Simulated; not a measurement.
Input for the program: R-r2SCAN/def2-TZVPP on C5H12 (SMILES CCC(C)C), a point of a torsion scan.

Input for the program:
```yaml
crystal:
  periodic: [false, false, false]
  atoms:
    - {symbol: C, position_ang: [1.67747323, 0.83050365, 0.10461953]}
    - {symbol: C, position_ang: [0.70029344, 0.23199474, 1.11173264]}
    - {symbol: C, position_ang: [-0.61168353, -0.35852301, 0.53488765]}
    - {symbol: C, position_ang: [-0.71599908, -1.84522586, 0.87727889]}
    - {symbol: C, position_ang: [-0.78176284, -0.17285480, -0.97186649]}
    - {symbol: H, position_ang: [2.55913628, 1.19153430, 0.63095087]}
    - {symbol: H, position_ang: [2.00040346, 0.08898799, -0.62105340]}
    - {symbol: H, position_ang: [1.23712636, 1.66966736, -0.42670731]}
    - {symbol: H, position_ang: [0.44861853, 1.00917535, 1.83682645]}
    - {symbol: H, position_ang: [1.22395039, -0.55394479, 1.65985064]}
    - {symbol: H, position_ang: [-1.45253899, 0.15120671, 1.01912035]}
    - {symbol: H, position_ang: [0.09873298, -2.39820629, 0.41377854]}
    - {symbol: H, position_ang: [-1.65662936, -2.25668860, 0.51674110]}
    - {symbol: H, position_ang: [-0.66848023, -1.99684037, 1.95353247]}
    - {symbol: H, position_ang: [-0.00472269, -0.69687113, -1.52198291]}
    - {symbol: H, position_ang: [-0.75755399, 0.87823974, -1.24579932]}
    - {symbol: H, position_ang: [-1.74389666, -0.57767297, -1.27995199]}
basis:
  gaussian:
    orbitals: def2-TZVPP
hamiltonian:
  xc: {name: r2SCAN}
scf: {lower_state_search: off}
```

It printed:

```
WARN dft: RAYON_NUM_THREADS=2 ignored (pool sized by the plan → 2); use --threads N
Functional definition: r2SCAN
these checks for a lower state are left out or cut short: stability, starts, cluster_reference, orbital_swaps, neighbouring_geometries, increment
integrals: 0.29 GiB planned
1608 factors; their error is unknown
mean field: 2.25 GiB planned
mean field evaluation 1: about -5361.6090 eV, gradient 8.7e1 eV
mean field evaluation 2: about -5342.8472 eV, gradient 1.2e2 eV
mean field evaluation 4: about -5379.6335 eV, gradient 6.8e0 eV
mean field evaluation 8: about -5379.7381 eV, gradient 1.0e-1 eV
mean field evaluation 16: about -5379.6822 eV, gradient 7.5e-4 eV
mean field -5379.68221358 eV, -197.6996748694 hartree, gradient 6.5e-6 eV, S^2 0.000000; 0 other end points of the search recorded, 0 dependent functions left out
reference -5379.68222712 eV, -197.6996753671 hartree; 21, 21 occupied and 302, 302 virtual orbitals, 1608 factors
Total energy: -5379.68222712 eV, -197.6996753671 hartree
Checks for a lower state left out: stability, starts, cluster_reference, orbital_swaps, neighbouring_geometries, increment
```

Self-consistency was reached.

Cost: around 13 core-seconds (rough).
